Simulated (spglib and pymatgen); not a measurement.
BaGdAuSe$_{3}$: a form to analyse

The cell below is in an arbitrary setting: basis, origin, orientation and order of atoms are not standard.

```xyz
12
Lattice="4.5079 -5.0329 -3.2410 -0.5872 0.3735 -4.2233 3.4184 12.4212 2.7923" Properties=species:S:1:pos:R:3 pbc="T T T"
Au     3.0585    -2.4212    -5.3408
Au     3.1910     5.5696    -2.4835
Ba     4.9386     3.5374    -5.0752
Ba     1.3109    -0.3890    -2.7491
Gd     1.1644     3.9039    -0.1800
Gd     5.1276     7.5980    -0.4043
Se     3.9128     9.6008    -2.2273
Se     5.7550     5.9689    -2.8047
Se     2.3878     6.5751    -0.1138
Se     4.4489    -3.8003    -3.4871
Se     2.5988     3.0268    -2.6260
Se     3.6507     0.1216    -5.1983
```

Problem. What is the symmetry of this crystal? Give space group, standard cell and sites.

Solution. Orthorhombic, point group mmm, Pearson symbol oS24; the primitive cell holds 12 atoms. Sites, in one of the equivalent choices of origin:

Space group Cmcm (No. 63); a = 4.280 Å, b = 14.363 Å, c = 10.845 Å, α = β = γ = 90.00°

```
atom  site  symmetry       x       y       z
----  ----  --------  ------  ------  ------
Ba      4c       m2m  0.0000  0.2478  0.7500
Gd      4a     2/m..  0.0000  0.0000  0.0000
Se      4c       m2m  0.0000  0.0789  0.2500
Se      8f       m..  0.0000  0.3621  0.0509
Au      4c       m2m  0.0000  0.4647  0.2500
```

Coordinates from mp-19942 of the Materials Project (computed, not measured). Worked out with spglib and pymatgen to 0.01 Å.
